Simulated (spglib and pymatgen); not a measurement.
Cr$_{2}$FeS$_{4}$: a form to analyse

Here is the system:

```
Cr2FeS4
1.0
    0.00000     5.00511     5.00511
    5.00511     0.00000     5.00511
    5.00511     5.00511     0.00000
Cr Fe S
4 2 8
Direct
  0.12500   0.62500   0.12500
  0.12500   0.12500   0.12500
  0.62500   0.12500   0.12500
  0.12500   0.12500   0.62500
  0.75000   0.75000   0.75000
  0.50000   0.50000   0.50000
  0.88342   0.34974   0.88342
  0.36658   0.36658   0.36658
  0.34974   0.88342   0.88342
  0.36658   0.36658   0.90026
  0.88342   0.88342   0.34974
  0.90026   0.36658   0.36658
  0.88342   0.88342   0.88342
  0.36658   0.90026   0.36658
```

Task: Determine the space group and list the independent atoms.

Result: Cubic, point group m-3m, Pearson symbol cF56, spinel structure; the primitive cell holds 14 atoms. Sites, in one of the equivalent choices of origin:

Space group Fd-3m, origin choice 1 (No. 227); a = b = c = 10.010 Å, α = β = γ = 90.00°

```tsv
atom	site	symmetry	x	y	z
Cr	16d	.-3m	0.6250	0.6250	0.6250
Fe	8a	-43m	0.0000	0.0000	0.0000
S	32e	.3m	0.3834	0.3834	0.3834
```

Coordinates from mp-21019 of the Materials Project (computed, not measured). (spglib and pymatgen; tolerance 0.01 Å.)
